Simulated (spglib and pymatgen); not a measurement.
## HgINO₃ in Pnma

```cif
data_Hg4I4N4O12
_chemical_formula_sum 'Hg4 I4 N4 O12'
_space_group_name_H-M_alt 'Pnma'
_space_group_IT_number 62
_space_group_name_Hall '-P 2ac 2n'
_cell_length_a 7.62655
_cell_length_b 5.48517
_cell_length_c 12.94685
_cell_angle_alpha 90.000
_cell_angle_beta 90.000
_cell_angle_gamma 90.000
loop_
_atom_site_label
_atom_site_type_symbol
_atom_site_symmetry_multiplicity
_atom_site_Wyckoff_symbol
_atom_site_fract_x
_atom_site_fract_y
_atom_site_fract_z
_atom_site_occupancy
Hg1 Hg 4 c 0.07778 0.75000 0.21360 1
I1 I 4 c 0.11309 0.25000 0.60659 1
N1 N 4 c 0.43754 0.25000 0.35665 1
O1 O 8 d 0.37250 0.04904 0.38681 1
O2 O 4 c 0.06885 0.25000 0.20426 1
```

**Question.** Decompose the zone-centre vibrations into irreducible representations and say which are IR or Raman active.

**Answer.** Point group mmm, 24 atoms in the primitive cell, 72 modes. Γ = 11Ag + 7B1g + 11B2g + 7B3g + 7Au + 11B1u + 7B2u + 11B3u. Acoustic: B1u + B2u + B3u. IR active: 10B1u + 6B2u + 10B3u. Raman active: 11Ag + 7B1g + 11B2g + 7B3g. Silent: 7Au. (Labels as in phonopy's character tables, standard setting.)

Structure: Materials Project mp-557250, relaxed with DFT. Worked out with spglib and pymatgen to 0.01 Å.
